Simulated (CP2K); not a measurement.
**Input and output of a self-consistent single point for TiO2 (P1, 6 atoms in the cell) (CP2K)**

Level of theory: PBEsol, GPW, DZVP-MOLOPT-SR-GTH basis, GTH-PBE potentials (GTH_POTENTIALS) (CP2K 2026.2).

The input file:

```
&GLOBAL
  PROJECT scf
  RUN_TYPE ENERGY_FORCE
  PRINT_LEVEL LOW
&END GLOBAL
&FORCE_EVAL
  METHOD Quickstep
  STRESS_TENSOR ANALYTICAL
  &DFT
    BASIS_SET_FILE_NAME BASIS_MOLOPT
    POTENTIAL_FILE_NAME GTH_POTENTIALS
    &QS
      METHOD GPW
      EPS_DEFAULT 1E-11
    &END QS
    &MGRID
      CUTOFF 600
      REL_CUTOFF 60
      NGRIDS 5
    &END MGRID
    &SCF
      SCF_GUESS ATOMIC
      EPS_SCF 1E-7
      MAX_SCF 100
      ADDED_MOS 9
      &DIAGONALIZATION
        ALGORITHM STANDARD
      &END DIAGONALIZATION
      &MIXING
        METHOD BROYDEN_MIXING
        ALPHA 0.2
        NBUFFER 8
      &END MIXING
      &SMEAR ON
        METHOD FERMI_DIRAC
        ELECTRONIC_TEMPERATURE [K] 580.23
      &END SMEAR
    &END SCF
    &KPOINTS
      SCHEME MACDONALD 4 4 5 0.125 0.125 0
    &END KPOINTS
    &XC
      &XC_FUNCTIONAL
        &PBE
          PARAMETRIZATION PBESOL
        &END PBE
      &END XC_FUNCTIONAL
    &END XC
    &PRINT
      &MO
        EIGENVALUES T
        OCCUPATION_NUMBERS T
        NDIGITS 8
        FILENAME mo
        &EACH
          QS_SCF 0
        &END EACH
        ADD_LAST NUMERIC
      &END MO
      &MULLIKEN OFF
      &END MULLIKEN
    &END PRINT
  &END DFT
  &SUBSYS
    &CELL
      A 5.50145000 0.00000000 0.00000000
      B 2.90075300 4.67456800 0.00000000
      C -4.20110200 -2.33728400 2.67466000
      PERIODIC XYZ
    &END CELL
    &COORD
      SCALED
      Ti      -0.00442900     0.00043700     0.01476600
      Ti       0.77906800     0.25483400     0.52900700
      O        0.94690700     0.43021300     0.47585300
      O        0.22622300     0.25212800     0.03553100
      O        0.77397900     0.77715200    -0.02197100
      O        0.52825200     0.03523600     0.46681400
    &END COORD
    &KIND Ti
      BASIS_SET DZVP-MOLOPT-SR-GTH
      POTENTIAL GTH-PBE-q12
    &END KIND
    &KIND O
      BASIS_SET DZVP-MOLOPT-SR-GTH
      POTENTIAL GTH-PBE-q6
    &END KIND
  &END SUBSYS
  &PRINT
    &FORCES ON
    &END FORCES
    &STRESS_TENSOR ON
    &END STRESS_TENSOR
  &END PRINT
&END FORCE_EVAL
```

The program printed (abridged):

```
 GLOBAL| Method name                                                        CP2K
 GLOBAL| Project name                                                        scf
 GLOBAL| Run type                                                   ENERGY_FORCE

 TOTAL NUMBERS AND MAXIMUM NUMBERS

  Total number of            - Atomic kinds:                                   2
                             - Atoms:                                          6
                             - Shell sets:                                     6
                             - Shells:                                        36
                             - Primitive Cartesian functions:                 32
                             - Cartesian basis functions:                    118
                             - Spherical basis functions:                    104

  Maximum angular momentum of- Orbital basis functions:                        3
                             - Local part of the GTH pseudopotential:          2
                             - Non-local part of the GTH pseudopotential:      3

 SCF PARAMETERS         Density guess:                                    ATOMIC
                        max_scf:                                             100
                        max_diis:                                              4
                        eps_scf:                                        1.00E-07
                        eps_diis:                                       1.00E-01
                        eps_eigval:                                     1.00E-05
                        level_shift [a.u.]:                             0.000000
                        added MOs                                         9    0
                        Mixing method:                            BROYDEN_MIXING
                                                charge density mixing in g-space
                        Smear method:                                FERMI_DIRAC
                        Electronic temperature [K]:                        580.2
                        Electronic temperature [a.u.]:                  1.84E-03
                        Accuracy threshold:                             1.00E-10
                        No outer SCF

 Extrapolation method: initial_guess

 Number of electrons:                                                         48
 Number of occupied orbitals:                                                 24
 Number of molecular orbitals:                                                33

 Number of orbital functions:                                                104
 Number of independent orbital functions:                                    104

 SCF WAVEFUNCTION OPTIMIZATION

  Step     Update method      Time    Convergence         Total energy    Change
     1 NoMix/Diag. 0.20E+00      -     2.01386695      -180.8767868536 -1.81E+02
     2 Broy./Diag. 0.20E+00      -     0.22469008      -177.7710933545  3.11E+00
     3 Broy./Diag. 0.20E+00      -     0.15249473      -180.0151880331 -2.24E+00
     4 Broy./Diag. 0.20E+00      -     0.05910000      -180.5264291734 -5.11E-01
     5 Broy./Diag. 0.20E+00      -     0.01885911      -180.4541730818  7.23E-02
     6 Broy./Diag. 0.20E+00      -     0.00541541      -180.6052938662 -1.51E-01
     7 Broy./Diag. 0.20E+00      -     0.00354193      -180.5679051638  3.74E-02
   [... 6 lines left out ...]
    14 Broy./Diag. 0.20E+00      -     0.00000300      -180.5098236792  1.43E-04
    15 Broy./Diag. 0.20E+00      -     0.00000121      -180.5097999781  2.37E-05
    16 Broy./Diag. 0.20E+00      -     0.00000038      -180.5097956603  4.32E-06
    17 Broy./Diag. 0.20E+00      -     0.00000025      -180.5098046141 -8.95E-06
    18 Broy./Diag. 0.20E+00      -     0.00000003      -180.5098115405 -6.93E-06

  *** SCF run converged in    18 steps ***

  Electronic density on regular grids:        -47.9999999995        0.0000000005
  Core density on regular grids:               47.9999999998       -0.0000000002
  Total charge density on r-space grids:        0.0000000003
  Total charge density g-space grids:           0.0000000003

  Overlap energy of the core charge distribution:               0.00000000000112
  Self energy of the core charge distribution:               -379.90298629198736
  Core Hamiltonian energy:                                    100.96442740006610
  Hartree energy:                                             126.72331674745806
  Exchange-correlation energy:                                -28.29456939605158
  Electronic entropic energy:                                  -0.00000000001102
  Fermi energy:                                                 0.24320361871522

  Total energy:                                              -180.50981154052468
  Total energy (extrapolated to T->0):                       -180.50981154051917

 ENERGY| Total FORCE_EVAL ( QS ) energy [hartree]           -180.509810936103804

 FORCES| Atomic forces [hartree/bohr]
 FORCES|   Atom     x               y               z               |f|
 FORCES|      1  1.79340769E-02  6.09806208E-03 -1.29825532E-02   2.29644108E-02
 FORCES|      2 -1.91843264E-02 -1.57377585E-02 -5.12144676E-03   2.53366264E-02
 FORCES|      3  1.13026101E-02  2.29927124E-02  1.20510812E-02   2.83132897E-02
 FORCES|      4 -1.89189001E-02 -7.96858787E-03 -1.61583486E-02   2.61249957E-02
 FORCES|      5  1.48418991E-02  1.48383817E-02  1.15486899E-02   2.39547861E-02
 FORCES|      6 -5.28719518E-03 -1.98737906E-02  1.07621908E-02   2.32109185E-02
 FORCES| Sum     6.88164499E-04  3.49019266E-04  9.96133534E-05
 FORCES| Total atomic force                                       7.78015196E-04

 STRESS| Analytical stress tensor [bar]
 STRESS|                        x                   y                   z
 STRESS|      x       -1.63433163060E+04   2.61715887836E+02  -3.73865288815E+04
 STRESS|      y        2.61715887836E+02   3.12468775891E+04   5.09217156584E+04
 STRESS|      z       -3.73865288815E+04   5.09217156584E+04   1.12091353053E+04
 STRESS| 1/3 Trace                                             8.70423219613E+03
```

The run converged in 18 iterations.

The starting cell comes from a database of computed structures (which also holds hypothetical and non-ambient phases and stackings), without a prior relaxation at this level. Its atoms were displaced at random from the sites of space group no. 141. Values carry the incompleteness of an atom-centred basis. The potentials were made for another functional than the one used. Forces in this geometry exceed 1 eV/Å.

Cost on one core of a shared machine: roughly 90 s.
